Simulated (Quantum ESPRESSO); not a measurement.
Output of a Quantum ESPRESSO run (abridged):

```
     Message from routine setup:
     using ibrav=0 with symmetry is DISCOURAGED, use correct ibrav instead
     G-vector sticks info
     --------------------
     sticks:   dense  smooth     PW     G-vecs:    dense   smooth      PW
     Sum         967     769    241                20107    14331    2421

     bravais-lattice index     =            0
     lattice parameter (alat)  =       7.5386  a.u.
     unit-cell volume          =     302.9389 (a.u.)^3
     number of atoms/cell      =            2
     number of atomic types    =            2
     number of electrons       =        26.00
     number of Kohn-Sham states=           17
     kinetic-energy cutoff     =      50.0000  Ry
     charge density cutoff     =     250.0000  Ry
     scf convergence threshold =      1.0E-10
     mixing beta               =       0.7000
     number of iterations used =            8  plain     mixing
     Exchange-correlation= SLA  PZ   NOGX NOGC
                           (   1   1   0   0   0   0   0)

     crystal axes: (cart. coord. in units of alat)
               a(1) = (   0.000000   0.707107   0.707107 )
               a(2) = (   0.707107   0.000000   0.707107 )
               a(3) = (   0.707107   0.707107   0.000000 )

     reciprocal axes: (cart. coord. in units 2 pi/alat)
               b(1) = ( -0.707107  0.707107  0.707107 )
               b(2) = (  0.707107 -0.707107  0.707107 )
               b(3) = (  0.707107  0.707107 -0.707107 )

     ./zn_lda_v1.uspp.F.UPF
     Pseudo is Ultrasoft, Zval = 20.0
     Using radial grid of  943 points,  6 beta functions with:
     Q(r) pseudized with  8 coefficients,  rinner =    1.100   1.100   1.100
                                                       1.100   1.100

     ./se_lda_v1.uspp.F.UPF
     Pseudo is Ultrasoft + core correction, Zval =  6.0
     Using radial grid of  877 points,  6 beta functions with:
     Q(r) pseudized with  8 coefficients,  rinner =    1.300   1.300   1.300
                                                       1.300   1.300

     atomic species   valence    mass     pseudopotential
     Zn               20.00    65.38000     Zn( 1.00)
     Se                6.00    78.97100     Se( 1.00)

      6 Sym. Ops. (no inversion) found

   Cartesian axes

     site n.     atom                  positions (alat units)
         1        Zn     tau(   1) = (   0.0072365   0.0072365   0.0072365  )
         2        Se     tau(   2) = (   0.3535534   0.3535534   0.3535534  )

     number of k points=    32  Fermi-Dirac smearing, width (Ry)=  0.0007
                       cart. coord. in units 2pi/alat
        k(    1) = (   0.0000000   0.0000000   0.0000000), wk =   0.0092593
        k(    2) = (   0.1178511   0.1178511  -0.1178511), wk =   0.0555556
        k(    3) = (   0.2357023   0.2357023  -0.2357023), wk =   0.0555556
   [... 29 lines left out ...]

     Dense  grid:    20107 G-vectors     FFT dimensions: (  40,  40,  40)

     Smooth grid:    14331 G-vectors     FFT dimensions: (  36,  36,  36)

     Initial potential from superposition of free atoms

     starting charge      25.9998, renormalised to      26.0000

     Self-consistent Calculation

     iteration #  1     ecut=    50.00 Ry     beta= 0.70
     Davidson diagonalization with overlap
     ethr =  1.00E-02,  avg # of iterations =  4.0

     Threshold (ethr) on eigenvalues was too large:
     Diagonalizing with lowered threshold

     Davidson diagonalization with overlap
     ethr =  2.69E-04,  avg # of iterations =  2.0

     total energy              =    -504.49526556 Ry
     estimated scf accuracy    <       0.07055949 Ry

     iteration #  2     ecut=    50.00 Ry     beta= 0.70
     Davidson diagonalization with overlap
     ethr =  2.71E-04,  avg # of iterations =  2.2

     total energy              =    -504.50916381 Ry
     estimated scf accuracy    <       0.07144780 Ry

     iteration #  3     ecut=    50.00 Ry     beta= 0.70
     Davidson diagonalization with overlap
     ethr =  2.71E-04,  avg # of iterations =  2.2

     total energy              =    -504.52498296 Ry
     estimated scf accuracy    <       0.00155831 Ry

   [... 3 blocks of this kind left out ...]

     iteration #  7     ecut=    50.00 Ry     beta= 0.70
     Davidson diagonalization with overlap
     ethr =  6.78E-11,  avg # of iterations =  3.9

     total energy              =    -504.52530709 Ry
     estimated scf accuracy    <          1.6E-09 Ry

     iteration #  8     ecut=    50.00 Ry     beta= 0.70
     Davidson diagonalization with overlap
     ethr =  6.31E-12,  avg # of iterations =  3.8

     End of self-consistent calculation

          k = 0.0000 0.0000 0.0000 (  1807 PWs)   bands (ev):

  -118.2827 -72.9153 -72.9135 -72.9135  -7.1979  -0.5292  -0.4783  -0.4783
    -0.1200  -0.1200   6.1451   6.2539   6.2539   7.2985  11.8934  11.8934
    11.9778

          k = 0.1179 0.1179-0.1179 (  1820 PWs)   bands (ev):

  -118.2827 -72.9153 -72.9136 -72.9136  -7.0190  -0.5035  -0.4598  -0.4557
    -0.1222  -0.1204   4.2451   5.8914   6.0066   8.6072  11.9476  12.2593
    12.4097

   [... 30 blocks of this kind left out ...]

     the Fermi energy is     6.8301 ev

!    total energy              =    -504.52530709 Ry
     estimated scf accuracy    <          2.0E-11 Ry
     smearing contrib. (-TS)   =       0.00000000 Ry
     internal energy E=F+TS    =    -504.52530709 Ry

     The total energy is F=E-TS. E is the sum of the following terms:
     one-electron contribution =    -468.37515482 Ry
     hartree contribution      =     240.24979695 Ry
     xc contribution           =     -70.86004262 Ry
     ewald contribution        =    -205.53990661 Ry

     convergence has been achieved in   8 iterations

     Forces acting on atoms (cartesian axes, Ry/au):

     atom    1 type  1   force =    -0.00686031   -0.00686031   -0.00686031
     atom    2 type  2   force =     0.00686031    0.00686031    0.00686031

     Total force =     0.016804     Total SCF correction =     0.000006

          total   stress  (Ry/bohr**3)                   (kbar)     P=      -26.42
  -0.00017961   0.00003882   0.00003882          -26.42        5.71        5.71
   0.00003882  -0.00017961   0.00003882            5.71      -26.42        5.71
   0.00003882   0.00003882  -0.00017961            5.71        5.71      -26.42

   JOB DONE.
```

**Question.** Reconstruct the input of this run.

**Answer.** Other spellings and defaults could give the same log, and not every line can be read from it. The input that was run (DFT, LDA (PZ), plane waves, GBRV 1.5 ultrasoft (LDA) pseudopotentials):

```fortran
&CONTROL
   calculation = 'scf'
   outdir = './out'
   pseudo_dir = './'
   tprnfor = .true.
   tstress = .true.
/
&SYSTEM
   ibrav = 0
   nat = 2
   ntyp = 2
   ecutwfc = 50
   ecutrho = 250
   occupations = 'smearing'
   smearing = 'fermi-dirac'
   degauss = 0.000734986
/
&ELECTRONS
   conv_thr = 1e-10
/
ATOMIC_SPECIES
Zn    65.3800  zn_lda_v1.uspp.F.UPF
Se    78.9710  se_lda_v1.uspp.F.UPF
CELL_PARAMETERS {angstrom}
   0.000000000     2.820825000     2.820825000
   2.820825000     0.000000000     2.820825000
   2.820825000     2.820825000     0.000000000
ATOMIC_POSITIONS {crystal}
Zn    0.005117000    0.005117000    0.005117000
Se    0.250000000    0.250000000    0.250000000
K_POINTS {automatic}
6 6 6  0 0 0
```

The starting cell has typed, rounded lattice constants, without a prior relaxation at this level. Its lattice was rescaled by up to half a per cent. One atom was moved a little off its site on purpose.
